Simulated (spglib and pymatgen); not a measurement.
## NiAgSe₂ structure problem

This cell was written in a non-standard basis with a shifted origin.

```
CELL_PARAMETERS angstrom
     -6.44772    -4.13136    -2.63219
      9.69887     0.55525    10.08002
     -6.11421    -0.69852    -3.79987
ATOMIC_POSITIONS crystal
  Ag 0.13811 0.94900 0.73483
  Ni 0.28989 0.64543 0.43126
  Se 0.01471 0.19580 0.98163
  Se 0.56142 0.10237 0.88820
```

Question: Find the space group, the conventional cell and the occupied Wyckoff positions.

Answer: Trigonal, point group 3m, Pearson symbol hR4; the primitive cell holds 4 atoms. Sites, in one of the equivalent choices of origin:

Space group R3m, hexagonal axes (No. 160); a = b = 3.641 Å, c = 20.761 Å, α = β = 90.00°, γ = 120.00°

```tsv
atom	site	symmetry	x	y	z
Ni	3a	3m	0.0000	0.0000	0.0029
Ag	3a	3m	0.0000	0.0000	0.8511
Se	3a	3m	0.0000	0.0000	0.7277
Se	3a	3m	0.0000	0.0000	0.2744
```

Structure: Materials Project mp-1018020, relaxed with DFT. By spglib and pymatgen, symprec 0.01 Å.
